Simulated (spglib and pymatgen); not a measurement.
# Hf3N2: one structure

```yaml
crystal:
  lattice:
    - [1.59942, 0.92343, 7.75484]
    - [-1.59942, 0.92343, 7.75484]
    - [0.00000, -1.84686, 7.75484]
  atoms:
    - { symbol: Hf, position: [0.77942, 0.77942, 0.77942] }
    - { symbol: Hf, position: [0.22058, 0.22058, 0.22058] }
    - { symbol: Hf, position: [0.00000, 0.00000, 0.00000] }
    - { symbol: N, position: [0.61192, 0.61192, 0.61192] }
    - { symbol: N, position: [0.38808, 0.38808, 0.38808] }
```

Give the reciprocal lattice vectors (with 2π) and the volume of the Brillouin zone.

rows in 1/Å:
```
 1.9642   1.1340   0.2701
-1.9642   1.1340   0.2701
 0.0000  -2.2681   0.2701
```

Zone volume 3.610 Å⁻³.

Reduce the Γ-centred 8×8×8 Monkhorst–Pack mesh by symmetry and time reversal: how many points are left?

65 of 512.

The structure is the DFT-relaxed one (GGA, GGA+U or r2SCAN) of Materials Project entry mp-1224388. (spglib and pymatgen; tolerance 0.01 Å.)
